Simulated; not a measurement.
**Competing hops of interstitial Li in amorphous Si30O12N32 (a melt-quenched model of 74 atoms), charge state +1**

Defect: interstitial Li in amorphous Si30O12N32 (a melt-quenched model of 74 atoms), charge state +1. Method: PBE, PAW (plane waves to 420 eV).

Cell of 74 host sites held at the glass model's own volume; the Γ point alone; Fermi-Dirac width 0.01 eV, spin-restricted; finite-size errors left in. Energies are static. This is one neighbourhood of one small, fast-quenched model, and the added charge may sit on a native defect of the glass. The charge state is imposed; whether it is stable for some Fermi level was not computed. Sites that were not tried may lie lower.

Barriers: single points on a 2×2×2 k-point mesh shifted by half a step at the bands' geometries.

```tsv
Route	Start site over the lowest site run (eV)	Hop (Å)	Forward barrier (eV)	Backward barrier (eV)	Neighbours at the start	Neighbours at the saddle	Saddle order	Forward, on the band's own sampling (eV)
a concerted move, in which Li travels most	0.06	2.99	0.31	0.37	N at 1.93, N at 2.29; O at 2.01 Å	N at 1.85, N at 2.24; O at 1.87 Å	not checked	0.32
```

Paths come from climbing-image nudged elastic band runs.   2 more band(s) gave no usable saddle point.

The whole set of runs took about 0.9 core-hours (a rough figure).
